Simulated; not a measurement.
C4H8O2, charge -1, doublet, geometry from GFN2-xTB (a state made from the parent by changing its charge; the spin is typed, not shown lowest) (a gas-phase anion, which may not be bound at this level); PBE/6-31G.

The input:
Input for the program:
```yaml
crystal:
  periodic: [false, false, false]
  atoms:
    - {symbol: C, position_ang: [2.01856588, -0.97555345, -0.24785722]}
    - {symbol: C, position_ang: [1.37132311, 0.41400845, -0.14505787]}
    - {symbol: O, position_ang: [0.13900168, 0.48080543, -0.77563534]}
    - {symbol: C, position_ang: [-1.03995982, 0.46989768, 0.15667184]}
    - {symbol: C, position_ang: [-1.97276132, -0.64531062, -0.30649296]}
    - {symbol: O, position_ang: [-0.81308992, 0.68252675, 1.40423365]}
    - {symbol: H, position_ang: [1.36988700, -1.70957928, 0.22401767]}
    - {symbol: H, position_ang: [2.15294104, -1.25302497, -1.29324247]}
    - {symbol: H, position_ang: [2.98880258, -0.98364424, 0.25123627]}
    - {symbol: H, position_ang: [1.22040455, 0.66928148, 0.91879258]}
    - {symbol: H, position_ang: [2.04718258, 1.16200892, -0.59835017]}
    - {symbol: H, position_ang: [-2.93393111, -0.53688069, 0.19828770]}
    - {symbol: H, position_ang: [-1.59186562, -1.66011266, -0.08814663]}
    - {symbol: H, position_ang: [-2.12372241, -0.57295835, -1.38496436]}
basis:
  gaussian:
    orbitals: 6-31G
hamiltonian:
  xc: pbe
total_charge: -1
magnetization: {spin_polarized: true, initial_magnetization: 1}
```

It wrote (shortened):

```
Functional definition: PBE
914 factors; integrals over basis functions are off by at most 1.9e-4 eV
mean field evaluation 1: about -8352.2989 eV, gradient 3.7e1 eV
mean field evaluation 2: about -8331.2311 eV, gradient 7.8e1 eV
mean field evaluation 4: about -8358.6379 eV, gradient 3.4e0 eV
mean field evaluation 8: about -8358.6597 eV, gradient 1.9e-1 eV
mean field evaluation 16: about -8358.6599 eV, gradient 1.6e-4 eV
mean field -8358.65990477 eV, -307.1750857972 hartree, gradient 4.6e-5 eV, S^2 0.751572; 0 other end points of the search recorded, 0 dependent functions left out
reference -8358.65993259 eV, -307.1750868196 hartree; 25, 24 occupied and 45, 46 virtual orbitals, 914 factors
Total energy: -8358.65993259 eV, -307.1750868196 hartree
```
